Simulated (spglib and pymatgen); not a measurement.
# Ti2AlGe3 in Amm2

Space group Amm2 (No. 38); a = b = 3.674 Å, c = 14.059 Å, α = β = γ = 90.00°

```tsv
atom	site	symmetry	x	y	z
Ti	2a	mm2	0.0000	0.0000	0.0986
Ti	2b	mm2	0.5000	0.5000	0.4010
Al	2b	mm2	0.5000	0.5000	0.7487
Ge	2a	mm2	0.0000	0.0000	0.7514
Ge	2a	mm2	0.0000	0.0000	0.4336
Ge	2b	mm2	0.5000	0.5000	0.0667
```

Q: What layers does a cut along (010) meet, and what is the surface unit cell?

A: Surface mesh 3.674 Å × 14.059 Å, angle 90.0°, area 51.66 Å². The stacking repeats (up to a lateral shift) every 1.837 Å. Layers (atoms within 0.1 Å grouped), per mesh:

```
layer  height (Å)       atoms  gap to next (Å)
-----  ----------  ----------  ---------------
1            0.00  Al Ge3 Ti2             1.84
```

The structure is the DFT-relaxed one (GGA, GGA+U or r2SCAN) of Materials Project entry mp-1217076. Worked out with spglib and pymatgen to 0.01 Å.
